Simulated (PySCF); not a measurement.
Input file for PySCF: R-B3LYP/6-31G* on C2H6GeO (SMILES C=[CH][GeH2][OH]), a point of a torsion scan.

```python
from pyscf import gto, scf, dft, mp
from pyscf.data.elements import chemcore

mol = gto.M(
    atom='''
    C     1.79233041   -0.18231589    0.10544664
    C     0.70088453    0.24377353   -0.50651410
    Ge   -1.04381790    0.41335142    0.37076126
    O    -2.07466209   -0.92286461   -0.08082611
    H     1.78124327   -0.44491888    1.15193732
    H     2.74130065   -0.28620324   -0.39995318
    H     0.75192295    0.50233585   -1.55834995
    H    -1.75240854    1.69390450   -0.02065086
    H    -0.98969974    0.24197821    1.85634847
    H    -2.27938223   -1.03909078   -1.00584131
    ''',
    basis='6-31g*',
    cart=True,
    charge=0, spin=0, verbose=3, max_memory=1800)
mf = dft.RKS(mol, xc='b3lyp')
mf.conv_tol = 1e-8
mf.max_cycle = 100
mf.kernel()
if not mf.converged:
    mf = mf.newton().run(mf.mo_coeff, mf.mo_occ)
```

Output:

```
converged SCF energy = -2231.78583440093
```

Self-consistency was reached.

Cost: very roughly 9 core-seconds.
